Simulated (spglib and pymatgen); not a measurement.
```cif
data_Pb8Rh4
_chemical_formula_sum 'Rh4 Pb8'
_space_group_name_H-M_alt 'I4/mcm'
_space_group_IT_number 140
_space_group_name_Hall '-I 4 2c'
_cell_length_a 6.73243
_cell_length_b 6.73243
_cell_length_c 5.88684
_cell_angle_alpha 90.000
_cell_angle_beta 90.000
_cell_angle_gamma 90.000
loop_
_atom_site_label
_atom_site_type_symbol
_atom_site_symmetry_multiplicity
_atom_site_Wyckoff_symbol
_atom_site_fract_x
_atom_site_fract_y
_atom_site_fract_z
_atom_site_occupancy
Rh1 Rh 4 a 0.00000 0.00000 0.25000 1
Pb1 Pb 8 h 0.16539 0.33461 0.00000 1
```

What layers does a cut along (100) meet, and what is the surface unit cell?

Surface mesh 5.887 Å × 6.732 Å, angle 90.0°, area 39.63 Å². The stacking repeats (up to a lateral shift) every 3.366 Å. Layers (atoms within 0.1 Å grouped), per mesh:

```csv
layer,height (Å),atoms,gap to next (Å)
1,0.00,Pb2,1.11
2,1.11,Rh2,1.11
3,2.23,Pb2,1.14
```

Coordinates from mp-321 of the Materials Project (computed, not measured). Worked out with spglib and pymatgen to 0.01 Å.
